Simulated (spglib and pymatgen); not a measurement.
## EuCo$_{9}$Si$_{2}$: one structure

A powder of EuCo₉Si₂ is tetragonal.

Simulated powder pattern, Cu Kα, λ = 1.54184 Å (kinematic, ideal powder, no thermal factors, no anomalous dispersion; the 18 strongest lines at most, above 1 %, up to 2θ = 90°):

| 2θ (°) | I/Imax (%) |
|---|---|
| 25.87 | 16 |
| 30.96 | 17 |
| 31.14 | 18 |
| 36.15 | 28 |
| 40.77 | 14 |
| 40.91 | 100 |
| 41.45 | 74 |
| 43.98 | 27 |
| 47.11 | 16 |
| 48.92 | 29 |
| 50.91 | 17 |
| 52.62 | 9.1 |
| 55.30 | 10 |
| 62.82 | 12 |
| 62.92 | 13 |
| 69.11 | 7.9 |
| 75.24 | 25 |
| 84.38 | 7.9 |

Task: Assign Miller indices and find the cell.

Result: Centring I, a = 9.743 Å, b = 9.743 Å, c = 6.319 Å, α = 90.00°, β = 90.00°, γ = 90.00°. Lines: 25.87° (220), 30.96° (301), 31.14° (112), 36.15° (321), 40.77° (411), 40.91° (312), 41.45° (420), 43.98° (103), 47.11° (402), 48.92° (501)+(431), 50.91° (422), 52.62° (521), 55.30° (323), 62.82° (541), 62.92° (532), 69.11° (701), 75.24° (552)+(712), 84.38° (534). The structure behind the pattern has space group I4₁/amd, origin choice 1 (No. 141); the lines alone need not fix it.

The structure is the DFT-relaxed one (GGA, GGA+U or r2SCAN) of Materials Project entry mp-1192337. (spglib and pymatgen; tolerance 0.01 Å.)
